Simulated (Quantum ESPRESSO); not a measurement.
Quantum ESPRESSO run on a (001) slab of Au (cut from a parent of space group no. 225; 4 atoms in the cell): relaxation of the atoms.

Method of the run: PBE, GBRV 1.5 ultrasoft (PBE) pseudopotentials (plane waves; Quantum ESPRESSO 7.5).

The input file:

```fortran
&CONTROL
 calculation = 'relax',
 prefix = 'au',
 outdir = './work',
 pseudo_dir = './',
 verbosity = 'high',
/
&SYSTEM
 ibrav = 0,
 nat = 4,
 ntyp = 1,
 ecutwfc = 40,
 ecutrho = 320,
 occupations = 'smearing',
 smearing = 'gauss',
 degauss = 0.0147,
/
&ELECTRONS
 conv_thr = 1.0d-10,
 mixing_beta = 0.4,
 mixing_mode = 'local-TF',
/
&IONS
/
ATOMIC_SPECIES
Au   196.9666  au_pbe_v1.uspp.F.UPF
CELL_PARAMETERS {angstrom}
   2.9029440000     0.0000000000     0.0000000000
  -2.9029440000     2.9029440000     0.0000000000
   0.0000000000     0.0000000000    20.2569000000
ATOMIC_POSITIONS {crystal}
Au    0.0000000000    0.0000000000    0.4485190000
Au    1.0000000000    0.5000000000    0.3455610000
Au    0.0000000000    0.0000000000    0.6544390000
Au    1.0000000000    0.5000000000    0.5514810000
K_POINTS {automatic}
10 10 1  0 0 0
```

Log, with long lists cut:

```
     Self-consistent Calculation

     iteration #  1     ecut=    40.00 Ry     beta= 0.40

---- Real-time Memory Report at c_bands before calling an iterative solver
           686 MiB given to the printing process from OS
           110 MiB allocation reported by mallinfo(arena+hblkhd)
------------------

     Threshold (ethr) on eigenvalues was too large:
     Diagonalizing with lowered threshold

---- Real-time Memory Report at c_bands before calling an iterative solver
           741 MiB given to the printing process from OS
           123 MiB allocation reported by mallinfo(arena+hblkhd)
------------------

   [... lines left out ...]
           753 MiB given to the printing process from OS
           136 MiB allocation reported by mallinfo(arena+hblkhd)
------------------

     negative rho (up, down):  4.407E-05 0.000E+00

     total energy              =    -459.88525379 Ry
     estimated scf accuracy    <          1.3E-09 Ry

     iteration # 19     ecut=    40.00 Ry     beta= 0.40

---- Real-time Memory Report at c_bands before calling an iterative solver
           753 MiB given to the printing process from OS
           136 MiB allocation reported by mallinfo(arena+hblkhd)
------------------

     negative rho (up, down):  4.394E-05 0.000E+00
     End of self-consistent calculation

     the Fermi energy is     3.1488 ev

!    total energy              =    -459.88525379 Ry
     estimated scf accuracy    <          4.8E-11 Ry
     smearing contrib. (-TS)   =      -0.00235315 Ry
     internal energy E=F+TS    =    -459.88290064 Ry

     convergence has been achieved in  19 iterations

     negative rho (up, down):  4.394E-05 0.000E+00

     Forces acting on atoms (cartesian axes, Ry/au):

     atom    1 type  1   force =     0.00000000   -0.00000000   -0.00335082
     atom    2 type  1   force =     0.00000000   -0.00000000   -0.00137171
     atom    3 type  1   force =     0.00000000    0.00000000    0.00137171
     atom    4 type  1   force =     0.00000000   -0.00000000    0.00335082

     Total force =     0.005120     Total SCF correction =     0.000049

   [... lines left out ...]
     the Fermi energy is     3.1425 ev
!    total energy              =    -459.88541059 Ry
     Total force =     0.000695     Total SCF correction =     0.000001
     bfgs converged in   9 scf cycles and   8 bfgs steps
     Final energy             =    -459.8854105929 Ry
   [... lines left out ...]

     File ./work/au.bfgs deleted, as requested
Begin final coordinates

ATOMIC_POSITIONS (crystal)
Au              -0.0000000000       -0.0000000000        0.4476960828
Au               1.0000000000        0.5000000000        0.3442897549
Au               0.0000000000        0.0000000000        0.6557102451
Au               1.0000000000        0.5000000000        0.5523039172
End final coordinates

   JOB DONE.
```

The run converged.  The full log also holds: “WARNING: bfgs curvature condition failed, Theta= 0.956”.

Summary of the result:
```
Property                                      Value
------------------------------------  -------------
Free energy E − TS                    -6257.0598 eV
Fermi level (on the code's own zero)        3.14 eV
Largest force (vector length)            0.012 eV/Å
Relaxation steps                                  8
```

The starting cell comes from a database of computed structures (which also holds hypothetical and non-ambient phases and stackings), without a prior relaxation at this level. The slab is cut from that crystal, and its faces start unrelaxed. Its lattice was rescaled in the plane by a random factor within 2.5 % of one. The relaxation keeps the symmetry of its start, so its end need not be a minimum.

Cost on one core of a shared machine: roughly 10 min.
